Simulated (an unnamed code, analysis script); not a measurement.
# MnAs: how near to magnetism, part 2 of 2

Wanted: E(M), the field that holds each moment, and the spin susceptibility of MnAs.

unnamed code; PBEsol, PAW set soft_1 (files made for PBE).

So far. Step 7 (Total moment fixed at 1.792 μB): The energy is -300 meV from the state without spin, and the largest site carries 1.01 μB.

The database entry behind the starting cell differs from later determinations by our own check (0.1 to 0.3 % short, probably kX units), so it need not match the best structure at ambient conditions.

**8. Total moment fixed at 4.479 μB**

Level of this step: unnamed-code DFT, collinear, total moment fixed by two Fermi levels; PBEsol, PAW set soft_1; PAW set soft_1 (unnamed code).

Contents of input.yaml:

```yaml
crystal:
  lattice:
    - [3.71, 0.0, 0.0]
    - [-1.855, 3.212954248, 0.0]
    - [0.0, 0.0, 5.691]
  atoms:
    - { symbol: Mn, position: [0.0, 0.0, 0.0], spin: 2.2395 }
    - { symbol: Mn, position: [0.0, 0.0, 0.5], spin: 2.2395 }
    - { symbol: As, position: [0.3333333333, 0.6666666667, 0.25] }
    - { symbol: As, position: [0.6666666667, 0.3333333333, 0.75] }
magnetization:
  spin_polarized: true
  initial_magnetization: 4.479
  spin_locking: { lock_magnetization: hard }
kpoints:
  mp_grid: { grid: [12, 12, 7] }
hamiltonian:
  xc: pbesol
  pseudopotentials: { kind: paw, paw: { folder: soft_1 }, xc_functional: pbe }
scf:
  occupations: { method: fermi_dirac, width: 0.05 }
  max_iter: 120
  convergence: { dr2_threshold: 1.0e-08 }
  lower_state_search: "off"
basis:
  ecutwfc: 420.0
```

Launch:

```console
dft run input.yaml --threads 1 --pin off --max-ram 2560MiB --backend cpu --events-out ev --progress --plain --runs-dir out
```

Numbers of over 12 decimals in the logs are rounded to 6 here.

The program printed:

```text
[...]
Crystal: 4 atoms, lattice volume = 67.837 Å³
Basis set: ecut = 420 eV, 1339 PW (Γ)
Bands: 39, of which v1, the nominal top of the filled ones, is band 30 counted from 1 (29 counted from 0)
Symmetry: 24 space group operations
[...]
k-points: 76 of 1008
[...]
Starting moments: Σ|m| = 4.479 μB on 2 of 4 sites
[...]
Absolute magnetization: 5.4485 μB (∫|ρ↑−ρ↓|, with the PAW one-centre terms)
[...]
Per-site moments (μB) at R_I (Å): [(2.375740, 1.060715), (2.375740, 1.060715), (-0.152094, 1.060715), (-0.152094, 1.060715)]
Free energy (F): -17363.869915 eV
[...]
Internal energy: -17363.836971 eV  (E = F + TS)
E sigma→0 (E₀):  -17363.853443 eV
Entropy (-TS):   -0.032944 eV (-8.236 meV/atom)
Fermi energy:    12.584460 (↑ 12.280372, ↓ 12.888547) eV
[...]
[key lines of the parts left out:]
SCF converged after 12 iterations
Magnetization: 4.4790 μB (32.2395 up, 27.7605 down)
```

It took 29 s on 1 thread of Intel Xeon at 2.70GHz, shared host; peak memory 0.53 GiB.

The energy is -1193 meV from the state without spin, and the largest site carries 2.38 μB, while atom no. 3 (As) stands against the total with -0.15 μB.

**9. Total moment fixed at 8.062 μB**

input.yaml, the sections that differ from step 8:

```yaml
crystal:
  lattice:
    - [3.71, 0.0, 0.0]
    - [-1.855, 3.212954248, 0.0]
    - [0.0, 0.0, 5.691]
  atoms:
    - { symbol: Mn, position: [0.0, 0.0, 0.0], spin: 4.031 }
    - { symbol: Mn, position: [0.0, 0.0, 0.5], spin: 4.031 }
    - { symbol: As, position: [0.3333333333, 0.6666666667, 0.25] }
    - { symbol: As, position: [0.6666666667, 0.3333333333, 0.75] }
magnetization:
  spin_polarized: true
  initial_magnetization: 8.062
  spin_locking: { lock_magnetization: hard }
# kpoints, hamiltonian, scf, basis: as in step 8
```

The program printed:

```text
[...]
Crystal: 4 atoms, lattice volume = 67.837 Å³
Basis set: ecut = 420 eV, 1339 PW (Γ)
Bands: 41, of which v1, the nominal top of the filled ones, is band 30 counted from 1 (29 counted from 0)
Symmetry: 24 space group operations
[...]
k-points: 76 of 1008
[...]
Starting moments: Σ|m| = 8.062 μB on 2 of 4 sites
[...]
Absolute magnetization: 8.0799 μB (∫|ρ↑−ρ↓|, with the PAW one-centre terms)
[...]
Per-site moments (μB) at R_I (Å): [(3.685339, 1.060715), (3.685339, 1.060715), (0.022691, 1.060715), (0.022691, 1.060715)]
Free energy (F): -17363.557455 eV
[...]
Internal energy: -17363.545321 eV  (E = F + TS)
E sigma→0 (E₀):  -17363.551388 eV
Entropy (-TS):   -0.012134 eV (-3.033 meV/atom)
Fermi energy:    12.663293 (↑ 13.477406, ↓ 11.849180) eV
[...]
[key lines of the parts left out:]
SCF converged after 11 iterations
Magnetization: 8.0620 μB (34.0310 up, 25.9690 down)
```

Wall time 30 s (1 thread); peak memory 0.53 GiB.

The energy is -881 meV from the state without spin, and the largest site carries 3.69 μB.

5 more runs differ from these in the same keys alone and are tabled below.

**10. No field, tight threshold**

A field gives a second route to the same curve. A thousand tesla shift each spin by 58 meV, and the threshold is tightened so that small induced moments are resolved.

input.yaml, the sections that differ from step 9:

```yaml
crystal:
  lattice:
    - [3.71, 0.0, 0.0]
    - [-1.855, 3.212954248, 0.0]
    - [0.0, 0.0, 5.691]
  atoms:
    - { symbol: Mn, position: [0.0, 0.0, 0.0], spin: 3.11 }
    - { symbol: Mn, position: [0.0, 0.0, 0.5], spin: 3.11 }
    - { symbol: As, position: [0.3333333333, 0.6666666667, 0.25] }
    - { symbol: As, position: [0.6666666667, 0.3333333333, 0.75] }
magnetization:
  spin_polarized: true
scf:
  occupations: { method: fermi_dirac, width: 0.05 }
  max_iter: 120
  convergence: { dr2_threshold: 1.0e-10 }
  lower_state_search: "off"
# kpoints, hamiltonian, basis: as in step 9
```

The program printed:

```text
[...]
Crystal: 4 atoms, lattice volume = 67.837 Å³
Basis set: ecut = 420 eV, 1339 PW (Γ)
Bands: 40, of which v1, the nominal top of the filled ones, is band 30 counted from 1 (29 counted from 0)
Symmetry: 24 space group operations
[...]
k-points: 76 of 1008
[...]
Starting moments: Σ|m| = 6.22 μB on 2 of 4 sites
[...]
Absolute magnetization: 6.9253 μB (∫|ρ↑−ρ↓|, with the PAW one-centre terms)
[...]
Per-site moments (μB) at R_I (Å): [(3.110013, 1.060715), (3.110013, 1.060715), (-0.120753, 1.060715), (-0.120753, 1.060715)]
Free energy (F): -17364.178421 eV
[...]
Internal energy: -17364.156570 eV  (E = F + TS)
E sigma→0 (E₀):  -17364.167495 eV
Entropy (-TS):   -0.021851 eV (-5.463 meV/atom)
Fermi energy:    12.744237 eV
[...]
[key lines of the parts left out:]
SCF converged after 14 iterations
Magnetization: 6.2015 μB (33.1007 up, 26.8993 down)
```

Elapsed: 25 s, on 1 thread; peak memory 0.54 GiB.

The net moment is 6.20 μB a cell.

**11. Field of 1500 T**

Edit input.yaml of step 10 so:

```diff
@@ -12,2 +12,3 @@
   spin_polarized: true
+  magnetic_field: 1500.0
 kpoints:
```

The program printed:

```text
[...]
Crystal: 4 atoms, lattice volume = 67.837 Å³
Basis set: ecut = 420 eV, 1339 PW (Γ)
Bands: 40, of which v1, the nominal top of the filled ones, is band 30 counted from 1 (29 counted from 0)
Symmetry: 24 space group operations
[...]
k-points: 76 of 1008
[...]
Starting moments: Σ|m| = 6.22 μB on 2 of 4 sites
[...]
Absolute magnetization: 7.1174 μB (∫|ρ↑−ρ↓|, with the PAW one-centre terms)
[...]
Per-site moments (μB) at R_I (Å): [(3.215744, 1.060715), (3.215744, 1.060715), (-0.105502, 1.060715), (-0.105502, 1.060715)]
Free energy (F): -17364.730164 eV
[...]
Internal energy: -17364.711189 eV  (E = F + TS)
E sigma→0 (E₀):  -17364.720677 eV
Entropy (-TS):   -0.018975 eV (-4.744 meV/atom)
Fermi energy:    12.753951 eV
[...]
[key lines of the parts left out:]
SCF converged after 13 iterations
Magnetization: 6.4958 μB (33.2479 up, 26.7521 down)
```

It took 24 s on 1 thread; peak memory 0.54 GiB.

The net moment is 6.50 μB a cell.

2 more runs differ from these in the same keys alone and are tabled below.

**12. Analysis**

Energy less the state without spin against total moment:

```csv
total moment (μB/cell),energy less the state without spin (meV/cell)
0.00,0
0.90,-82.4
1.79,-300
2.69,-591
3.58,-901
4.48,-1193
5.38,-1417
6.27,-1501
7.17,-1360
8.06,-881
```

The field that holds a moment is half the difference of the two Fermi levels over μB.

The field that holds the moment by total moment:

```
total moment (μB/cell)  field that holds the moment (T)
                  0.90                            -3066
                  1.79                            -5088
                  2.69                            -5952
                  3.58                            -5846
                  4.48                            -5253
                  5.38                            -3217
                  6.27                              325
                  7.17                             5227
                  8.06                            14065
```

Site moments:

| total (μB) | Mn no. 1 (μB) | Mn no. 2 (μB) | As no. 3 (μB) | As no. 4 (μB) |
| --- | --- | --- | --- | --- |
| 0.896 | 0.5121 | 0.5121 | -0.0485 | -0.0485 |
| 1.792 | 1.011 | 1.011 | -0.0916 | -0.0916 |
| 2.687 | 1.488 | 1.488 | -0.1241 | -0.1241 |
| 3.583 | 1.944 | 1.944 | -0.145 | -0.145 |
| 4.479 | 2.376 | 2.376 | -0.1521 | -0.1521 |
| 5.375 | 2.782 | 2.782 | -0.1483 | -0.1483 |
| 6.27 | 3.135 | 3.135 | -0.1173 | -0.1173 |
| 7.166 | 3.435 | 3.435 | -0.0603 | -0.0603 |
| 8.062 | 3.685 | 3.685 | 0.0227 | 0.0227 |

Table of total moment by field:

```
field (T)  total moment (μB/cell)
        0                    6.20
      300                    6.26
      600                    6.33
     1500                    6.50
```

Three Landau terms miss the curve as a whole or at its small-moment end, and no Stoner analysis is made here.

**13. Summary of results**

```yaml
state_of_the_free_run: ferromagnetic
net_moment_of_the_free_run: 6.20 μB
energy_of_the_free_run_from_the_state_without_spin: -1502 meV a cell
lowest_of_the_fixed_moments_tried: M = 6.27 μB, -1501 meV
dm_db_between_0_and_300_t: 0.211 μB a cell per 1000 T
```

In words: At this level the system is magnetic: the free run keeps 3.11 μB on the largest site. No other order was typed. Among the fixed moments, E(M) falls 1501 meV below the state without spin and is lowest near 6.27 μB on this grid. The field acts on spins alone. The 13 fixed-moment and field runs took 5.7 min of wall time, added up. Computed site moments are spin alone, inside a sphere; measured ones hold the orbital part and are lowered by fluctuations. Where the measured value is a saturation moment an atom, the cell's net moment is the closer match: 3.10 μB a magnetic atom. Energies are free energies at a smearing of 0.05 eV, and with partly filled levels differences shift, at times strongly, as the smearing goes to zero. In doubt: the program's search for lower states was switched off, so a lower magnetic state than those reached may exist.

Computed beside measured:

```
        quantity  measured  PBEsol, PAW set soft_1 (files made for PBE)
moment (Mn) (μB)       3.4                                3.11 (-8.5 %)
```

Measured values from arxiv:2408.07781 (2024).

**Verdict.** The moment is off by -8.5 %. No cell relaxation is part of this session.

[Logs and program files are shortened in this print: banners, set-up blocks, solver, clock and traceback lines can be left out without a mark of their own.]

[Logs are printed without paths, hosts, clocks, repeated set-up lines and the standing remarks that a program may print on its own settings, such as how far it seeks lower states.]

[Hosts, paths, dates, database ids (printed as entryN), source tags and the programs' standing remarks are cut or masked in the printed files.]
